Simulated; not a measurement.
**Input and output of a self-consistent single point for Ca₃Zr (P1, 4 atoms in the cell) (unnamed code)**

Level of theory: PBE (plane waves, PAW; the unnamed code).

This input was run:

Input for the unnamed code:
```yaml
crystal:
  lattice:
    - [-2.513555, 2.513555, 5.598803]
    - [2.513555, -2.513555, 5.598803]
    - [2.513555, 2.513555, -5.598803]
  atoms:
    - { symbol: Ca, position: [0.514102, 0.500841, 0.008861] }
    - { symbol: Ca, position: [0.738001, 0.248908, 0.482882] }
    - { symbol: Ca, position: [0.248954, 0.755113, 0.510035] }
    - { symbol: Zr, position: [-0.001057, -0.004862, -0.001778] }
kpoints:
  mp_grid: { grid: [6, 6, 8], shift: [0.5, 0.5, 0.5] }
hamiltonian:
  xc: pbe
  pseudopotentials: { kind: paw }
scf:
  occupations: { method: cold, width: 0.05 eV }
output:
  forces: true
  eigenvalues: true
  stress: true
```

Output, abridged:

```
WARN basis.ecutwfc = 420 eV, the default
WARN dft: RAYON_NUM_THREADS=1 ignored (pool sized by the plan → 1); use --threads N
Pseudopotentials: kind: paw
Pseudopotential: Ca, paw, valence charge 10
Pseudopotential: Zr, paw, valence charge 12
Crystal: 4 atoms, lattice volume = 141.492 Å³
Basis set: ecut = 420 eV, 2767 PW (Γ), exchange–correlation on 90×90×90 points (8 copies of the dense FFT grid, shifted against one another)
Bands: 26, of which v1, the nominal top of the filled ones, is band 21 counted from 1 (20 counted from 0)
Symmetry: 1 space group operations
Space group: P1 (ITA 1), of the structure as read, at distance tolerance 5.2e-5 Å
k-points: 144 of 288 (time reversal used)
Initial density: superposition of atomic densities (neutral atoms: chi_scale 0, normalization atom), corrected by the library's trained network
Initial wavefunctions: pseudopotential atomic-orbital guess
Eigensolver: davidson
Functional: x = pbe(κ = 0.804, μ = 0.2195149727645171), c = pbe(β = 0.06672455060314922)
SCF iter   1: F=—  HF=-9632.601505 eV  |F-HF|=—  |Δ(HF+E_count)|=         —  Δρ=3.78e-3  dr2=2.44e-2  ethr=1.77e-3  ⟨swp⟩=7.0  Hψ=19577  notcnv=0
all-band conjugate gradients solve this SCF's bands
preconditioner: auto → Kerker (q_TF=auto, 2.228 Å⁻¹)
SCF iter   2: F=—  HF=-9632.600266 eV  |F-HF|=—  |Δ(HF+E_count)|=   1.24e-3  S|Δr|=    0.00e0  Δρ=1.69e-3  dr2=4.94e-3  ethr=5.81e-5  ⟨swp⟩=1.8  Hψ=5040  notcnv=0
SCF iter   3: F=—  HF=-9632.600246 eV  |F-HF|=—  |Δ(HF+E_count)|=   2.00e-5  S|Δr|=    0.00e0  Δρ=7.18e-4  dr2=1.20e-3  ethr=1.18e-5  ⟨swp⟩=2.0  Hψ=4217  notcnv=0
SCF iter   4: F=—  HF=-9632.600248 eV  |F-HF|=—  |Δ(HF+E_count)|=   2.52e-6  S|Δr|=    0.00e0  Δρ=2.40e-4  dr2=1.14e-4  ethr=2.86e-6  ⟨swp⟩=2.0  Hψ=4164  notcnv=0
SCF iter   5: F=—  HF=-9632.600260 eV  |F-HF|=—  |Δ(HF+E_count)|=   1.16e-5  S|Δr|=    0.00e0  Δρ=5.50e-5  dr2=4.60e-6  ethr=2.71e-7  ⟨swp⟩=2.0  Hψ=6148  notcnv=0
SCF iter   6: F=—  HF=-9632.600102 eV  |F-HF|=—  |Δ(HF+E_count)|=   1.58e-4  S|Δr|=    0.00e0  Δρ=1.59e-5  dr2=4.11e-7  ethr=1.10e-8  ⟨swp⟩=2.0  Hψ=5005  notcnv=0
SCF iter   7: F=-9632.600102 eV  HF=-9632.600102 eV  |F-HF|=1.35e-9  |Δ(HF+E_count)|=   2.96e-9  S|Δr|=    0.00e0  Δρ=4.35e-6  dr2=2.66e-8  ethr=2.38e-10  ⟨swp⟩=5.6  Hψ=15572  notcnv=0
SCF 1 converged in 7 iterations: F = -9632.600102 eV  dr2 = 2.66e-8
SCF converged after 7 iterations
Stability not checked (fill_not_monotonic)
Free energy (F): -9632.600102 eV
Harris-Foulkes:  -9632.600102 eV  (|F-HF|=1.35e-9)
Internal energy: -9632.601161 eV  (E = F + TS)
E sigma→0 (E₀):  -9632.600455 eV
Entropy (-TS):   0.001059 eV (0.265 meV/atom)
Fermi energy:    6.641115 eV
Step filling:    the computed levels leave a gap of 0.0002 eV = 0.0 smearing widths
--- Per-component energies (eV) ---
  E_band       = -647.100487
  E_kinetic    = 1158.259398
  E_local      = -3224.621810  (includes V_loc(G=0)·N_el)
  E_nonlocal   = 273.371120
  E_hartree    = 1058.641797
  E_xc         = -567.795257
  E_vxc        = -697.010738  (∫ρ·V_xc dr)
  E_paw        = -5529.239275  (= ΣΔE_a)
  E_vpaw       = -274.382586  (= ΣTr[D̂ρ^β])
  E_aug_tail   = 0.000007  (compensation charges beyond the density's cutoff)
  E_ewald      = -2801.217142
  E_smearing   = 0.001059  (= −TS)
  E_closure    = -0.000000  (closes the sum)
  Σ components = -9632.600102   (vs F -9632.600102, Δ=0.00e0)
--- Forces (eV/Å), atoms counted from 1 ---
  atom   1  Ca     0.01656611    -0.18610736    -0.10038403
  atom   2  Ca     0.10721845     0.25542259    -0.01603425
  atom   3  Ca    -0.15764811    -0.12245630     0.09110167
  atom   4  Zr     0.03386088     0.05314753     0.02531759
  max |Σ_I F_I| component: 6.46e-6 eV/Å
--- Stress (GPa, compression-positive) ---
       -0.604597       0.043047       0.085192
        0.043047      -0.564723      -0.121739
        0.085192      -0.121739      -1.585616
  P = ⅓ Tr σ = -0.9183 GPa (-9.183 kbar)
  The stress holds the Pulay correction. Without it, at fixed plane waves, as pw.x and ABINIT print it: P = -0.9253 GPa
--- Band table (eV; the first three rows and the last of 144) ---
  k-point 0: bands = ["-42.8939", "-34.7315", "-34.7044", "-34.6059", "-20.9230", "-20.9154", "-20.7910", "-15.8499", "-15.8140", "-15.7503", "-15.7109", "-15.6822", "-15.6690", "-15.6099", "-15.6013", "-15.5919", "2.7134", "5.7306", "6.0620", [...]
  k-point 1: bands = ["-42.8938", "-34.7252", "-34.7102", "-34.6061", "-20.9239", "-20.9164", "-20.7908", "-15.8650", "-15.7979", "-15.7338", "-15.7216", "-15.6973", "-15.6643", "-15.6184", "-15.6058", "-15.5852", "3.4084", "5.9116", "6.0259", [...]
  k-point 2: bands = ["-42.8938", "-34.7196", "-34.7153", "-34.6064", "-20.9253", "-20.9178", "-20.7906", "-15.8778", "-15.8530", "-15.7130", "-15.6984", "-15.6739", "-15.6579", "-15.6304", "-15.6089", "-15.5803", "4.3904", "5.4962", "5.5114", [...]
  k-point 143: bands = ["-42.8938", "-34.7249", "-34.7105", "-34.6062", "-20.9246", "-20.9150", "-20.7907", "-15.8485", "-15.7759", "-15.7547", "-15.7241", "-15.6921", "-15.6826", "-15.6242", "-15.5996", "-15.5881", "3.5130", "5.3929", "5.9218", [...]
```

The run converged in 7 iterations.

The starting cell was generated: these elements placed on a structure prototype, without a prior relaxation; it need not be a known phase or ordering of this composition. Its atoms were displaced at random. The unnamed code's pressure includes its estimate of the finite-basis (Pulay) stress.

Cost on one core of a shared machine: roughly 30 s.
